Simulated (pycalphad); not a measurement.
An equivalent pycalphad script:

```python
from pycalphad import Database, equilibrium, calculate, variables as v
import numpy as np
db = Database('COST507.tdb')
comps = ['AL', 'CU', 'ZN', 'VA']
phases = ['ALCU_DELTA', 'ALCU_EPSILON', 'ALCU_ETA', 'ALCU_PRIME', 'ALCU_THETA', 'ALCU_ZETA', 'BCC_B2', 'CUZN_GAMMA', 'FCC_A1', 'GAMMA_D83', 'GAMMA_H', 'HCP_A3', 'HCP_ZN', 'LIQUID']
eq = equilibrium(db, comps, phases, {v.X('CU'): 0.009, v.X('ZN'): 0.0187, v.T: np.arange(1100, 349, -25), v.P: 101325, v.N: 1}, output=['HM', 'SM'])
```

All values are pycalphad results on the COST 507 light-alloy database (1999) (1 atm), not direct measurements. These are 1990s assessments: newer ones move some temperatures and phases. The system is extrapolated from its subsystems; higher-order compounds may be missing. Phase fractions are per mole of atoms. Diffusion is slow at the low end, where real alloys seldom reach equilibrium.

Results at three of the temperatures:

```
T = 950.00 K, P = 101325 Pa, N = 1 mol of atoms
G = -40651 J/mol, H = 29213 J/mol, S = 73.54 J/(mol K)  (SER reference)
chemical potentials (J/mol): Al -39255, Cu -112212, Zn -78796
phase             fraction      x(Al)      x(Cu)      x(Zn)
LIQUID              1.0000     0.9723     0.0090     0.0187
```

```
T = 625.00 K, P = 101325 Pa, N = 1 mol of atoms
G = -22017 J/mol, H = 8616 J/mol, S = 49.01 J/(mol K)  (SER reference)
chemical potentials (J/mol): Al -21283, Cu -67170, Zn -38413
phase             fraction      x(Al)      x(Cu)      x(Zn)
FCC_A1              0.9847     0.9770     0.0040     0.0190
ALCU_THETA          0.0153     0.6701     0.3299       none
```

```
T = 550.00 K, P = 101325 Pa, N = 1 mol of atoms
G = -18478 J/mol, H = 6438 J/mol, S = 45.30 J/(mol K)  (SER reference)
chemical potentials (J/mol): Al -17812, Cu -63904, Zn -31246
phase             fraction      x(Al)      x(Cu)      x(Zn)
FCC_A1              0.9775     0.9793     0.0016     0.0191
ALCU_THETA          0.0225     0.6681     0.3319       none
```

Changes of the phase set, refined by bisection:

| T (K) | phases above | phases below |
|---|---|---|
| 920.6 | LIQUID | FCC_A1 + LIQUID |
| 864.8 | FCC_A1 + LIQUID | FCC_A1 |
| 703.2 | FCC_A1 | ALCU_THETA + FCC_A1 |
| 377.2 | ALCU_THETA + FCC_A1 | ALCU_THETA + FCC_A1 + HCP_ZN |

Database names, with the compositions (at.%) that they take in these runs: ALCU_THETA: Al 67 Cu 33. FCC_A1 is fcc; HCP_ZN is hcp (Zn). An entry "none" or "no" means that the model of the phase leaves that element out.
